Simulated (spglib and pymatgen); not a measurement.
# Ca3WO6 structure problem

```cif
data_Ca18O36W6
_chemical_formula_sum 'Ca18 W6 O36'
_space_group_name_H-M_alt 'R-3 :H'
_space_group_IT_number 148
_space_group_name_Hall '-R 3'
_cell_length_a 9.38401
_cell_length_b 9.38401
_cell_length_c 11.00079
_cell_angle_alpha 90.000
_cell_angle_beta 90.000
_cell_angle_gamma 120.000
loop_
_atom_site_label
_atom_site_type_symbol
_atom_site_symmetry_multiplicity
_atom_site_Wyckoff_symbol
_atom_site_fract_x
_atom_site_fract_y
_atom_site_fract_z
_atom_site_occupancy
Ca1 Ca 18 f 0.26967 0.04141 0.29421 1
W1 W 3 a 0.00000 0.00000 0.00000 1
W2 W 3 b 0.00000 0.00000 0.50000 1
O1 O 18 f 0.18520 0.02719 0.09623 1
O2 O 18 f 0.15126 0.17752 0.39608 1
```

Problem. List the strongest reflections for Co Kα radiation (λ = 1.79026 Å).

Solution. Simulated powder pattern, Co Kα, λ = 1.79026 Å (kinematic, ideal powder, no thermal factors, no anomalous dispersion; the 30 strongest lines at most, above 1 %, up to 2θ = 90°):

```json
[
 {"2θ (°)": "22.00", "I/Imax (%)": "88", "hkl": "(1 1 -2 0)"},
 {"2θ (°)": "22.67", "I/Imax (%)": "100", "hkl": "(0 1 -1 2)"},
 {"2θ (°)": "28.26", "I/Imax (%)": "7.5", "hkl": "(0003)"},
 {"2θ (°)": "31.79", "I/Imax (%)": "70", "hkl": "(2 0 -2 2)"},
 {"2θ (°)": "35.22", "I/Imax (%)": "17", "hkl": "(3 -1 -2 1)+(2 1 -3 1)"},
 {"2θ (°)": "36.10", "I/Imax (%)": "7.5", "hkl": "(2 -1 -1 3)+(1 1 -2 3)"},
 {"2θ (°)": "38.59", "I/Imax (%)": "28", "hkl": "(3 0 -3 0)"},
 {"2θ (°)": "39.00", "I/Imax (%)": "72", "hkl": "(1 2 -3 2)+(3 -2 -1 2)"},
 {"2θ (°)": "40.19", "I/Imax (%)": "21", "hkl": "(1 0 -1 4)"},
 {"2θ (°)": "44.86", "I/Imax (%)": "9.1", "hkl": "(2 2 -4 0)"},
 {"2θ (°)": "46.29", "I/Imax (%)": "7.9", "hkl": "(0 2 -2 4)"},
 {"2θ (°)": "50.83", "I/Imax (%)": "32", "hkl": "(4 -1 -3 2)+(3 1 -4 2)"},
 {"2θ (°)": "51.81", "I/Imax (%)": "46", "hkl": "(3 -1 -2 4)+(2 1 -3 4)"},
 {"2θ (°)": "60.63", "I/Imax (%)": "30", "hkl": "(4 1 -5 0)+(1 4 -5 0)"},
 {"2θ (°)": "60.92", "I/Imax (%)": "16", "hkl": "(5 -3 -2 2)+(2 3 -5 2)"},
 {"2θ (°)": "61.79", "I/Imax (%)": "24", "hkl": "(4 -3 -1 4)+(1 3 -4 4)"},
 {"2θ (°)": "63.22", "I/Imax (%)": "17", "hkl": "(1 1 -2 6)+(2 -1 -1 6)"},
 {"2θ (°)": "66.43", "I/Imax (%)": "11", "hkl": "(4 0 -4 4)"},
 {"2θ (°)": "70.10", "I/Imax (%)": "5.4", "hkl": "(5 0 -5 2)"},
 {"2θ (°)": "70.91", "I/Imax (%)": "9.7", "hkl": "(3 2 -5 4)+(5 -2 -3 4)"},
 {"2θ (°)": "72.25", "I/Imax (%)": "15", "hkl": "(0 3 -3 6)+(3 0 -3 6)"},
 {"2θ (°)": "74.48", "I/Imax (%)": "16", "hkl": "(4 2 -6 2)+(6 -2 -4 2)"},
 {"2θ (°)": "76.58", "I/Imax (%)": "13", "hkl": "(2 2 -4 6)+(4 -2 -2 6)"},
 {"2θ (°)": "78.76", "I/Imax (%)": "15", "hkl": "(1 5 -6 2)+(6 -5 -1 2)"},
 {"2θ (°)": "83.76", "I/Imax (%)": "11", "hkl": "(2 4 -6 4)+(6 -4 -2 4)"},
 {"2θ (°)": "86.82", "I/Imax (%)": "5.4", "hkl": "(2 0 -2 8)"},
 {"2θ (°)": "86.92", "I/Imax (%)": "8.1", "hkl": "(2 5 -7 0)+(5 2 -7 0)"},
 {"2θ (°)": "87.18", "I/Imax (%)": "5.8", "hkl": "(3 4 -7 2)+(7 -4 -3 2)"},
 {"2θ (°)": "87.94", "I/Imax (%)": "5.1", "hkl": "(6 -1 -5 4)+(5 1 -6 4)"},
 {"2θ (°)": "89.21", "I/Imax (%)": "13", "hkl": "(5 -1 -4 6)+(4 1 -5 6)"}
]
```

Coordinates from mp-781505 of the Materials Project (computed, not measured). Worked out with spglib and pymatgen to 0.01 Å.
